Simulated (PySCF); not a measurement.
Gas-phase reaction: 5 CaF + 2 C = 5 Ca + C2F5

Method: PySCF energies plus ideal-gas RRHO corrections (1 bar). † marks an energy on the PBE0/def2-TZVP geometry and frequencies; other levels use their own. MP2 freezes the core. Open shells (unrestricted): CaF (multiplicity 2), C (multiplicity 3, electronic degeneracy 9), C2F5 (multiplicity 2); the rest are closed-shell singlets. Spin-orbit splitting is ignored; it lowers the true energy and changes the entropy of C. B3LYP is the form with VWN-RPA correlation. For Ca the outer core is correlated in a valence basis, which is rough. C2F5: computed as isolated molecules; such fragments, hydroxides, amides, oligomers or adducts are transient or little studied in the gas. MP2 isn't extrapolated to the basis-set limit; its ΔH°(298 K) is -190.7 kJ in def2-SVP and -164.2 kJ in def2-TZVPP. The harmonic model lacks anharmonicity and excited electronic states, which grow with temperature; levels with a mode under 35 cm⁻¹ are left out. Internal rotation in C2F5 is treated as a harmonic vibration of one conformer, which makes the entropy rough.

| level | ΔE electronic, kJ | ΔH°(298 K), kJ | ΔS°(298 K), J/K | ΔG°(1000 K), kJ |
|---|---|---|---|---|
| B3LYP/def2-TZVP† | -63 | -24 | -346 | 322 |
| M06-2X/def2-TZVP† | -262 | -223 | -346 | 123 |
| MP2/def2-SVP† | -230 | -191 | -346 | 155 |
| MP2/def2-TZVPP† | -203 | -164 | -346 | 182 |
| PBE/def2-SVP | -170 | -134 | -340 | 205 |
ΔH° is lowest at M06-2X/def2-TZVP† and highest at B3LYP/def2-TZVP†. No reference value is set beside these.
